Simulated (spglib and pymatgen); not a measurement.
An unreduced description of a crystal follows.

```yaml
crystal:
  lattice:
    - [-14.03289, 4.67763, 4.67763]
    - [-9.35526, 0.00000, 0.00000]
    - [-9.35526, 0.00000, 9.35526]
  atoms:
    - { symbol: Ru, position: [0.77552, 0.46491, 0.52543] }
    - { symbol: Ru, position: [0.77552, 0.96491, 0.52543] }
    - { symbol: Ru, position: [0.77552, 0.96491, 0.02543] }
    - { symbol: Ru, position: [0.77552, 0.46491, 0.02543] }
    - { symbol: Sb, position: [0.27552, 0.46274, 0.86864] }
    - { symbol: Sb, position: [0.95760, 0.93962, 0.68439] }
    - { symbol: Sb, position: [0.96194, 0.43745, 0.02326] }
    - { symbol: Sb, position: [0.58910, 0.49237, 0.02760] }
    - { symbol: Sb, position: [0.96194, 0.11953, 0.34118] }
    - { symbol: Sb, position: [0.27552, 0.78066, 0.86864] }
    - { symbol: Sb, position: [0.58910, 0.81029, 0.70968] }
    - { symbol: Sb, position: [0.95760, 0.62604, 0.68439] }
    - { symbol: Sb, position: [0.59344, 0.99020, 0.36647] }
    - { symbol: Sb, position: [0.27552, 0.14916, 0.18222] }
    - { symbol: Sb, position: [0.27552, 0.46708, 0.18222] }
    - { symbol: Sb, position: [0.59344, 0.30378, 0.36647] }
    - { symbol: Sr, position: [0.27552, 0.96491, 0.52543] }
```

Question: Reduce this cell to its standard setting and name the space group.

Answer: Cubic, point group m-3, Pearson symbol cI34; the primitive cell holds 17 atoms. Sites, in one of the equivalent choices of origin:

Space group Im-3 (No. 204); a = 9.3553 Å, b = 9.3553 Å, c = 9.3553 Å, α = 90.00°, β = 90.00°, γ = 90.00°

| atom | site | symmetry | x | y | z |
|---|---|---|---|---|---|
| Sr | 2a | m-3. | 0.0000 | 0.0000 | 0.0000 |
| Sb | 24g | m.. | 0.0000 | 0.3432 | 0.1590 |
| Ru | 8c | .-3. | 0.2500 | 0.2500 | 0.2500 |

Coordinates from mp-22775 of the Materials Project (computed, not measured). (spglib and pymatgen; tolerance 0.01 Å.)
